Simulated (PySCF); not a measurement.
Gas-phase reaction: AlH(CH3)2 + 5 C3H4 (propyne) = AlCH3 + 4 C4H6 (butadiene)

Method: PySCF energies plus ideal-gas RRHO corrections (1 bar). † marks an energy on the PBE0/def2-TZVP geometry and frequencies. All species are closed-shell singlets. AlH(CH3)2, AlCH3: computed as isolated molecules; such fragments, hydroxides, amides, oligomers or adducts are transient or little studied in the gas.

LDA/def2-TZVP† gives ΔH°(298 K) = -404 kJ.

Problem. What do PBE/def2-TZVP†, PBE0/def2-SVP†, HF/def2-TZVP† give?

Solution. PBE/def2-TZVP†: -348 kJ; PBE0/def2-SVP†: -381 kJ; HF/def2-TZVP†: -289 kJ. For scale, ΔH°(298 K) is -404 kJ at this level, -305 kJ at ωB97M-V/def2-TZVP†, and runs from -404 to -253 kJ over the 19 levels computed.
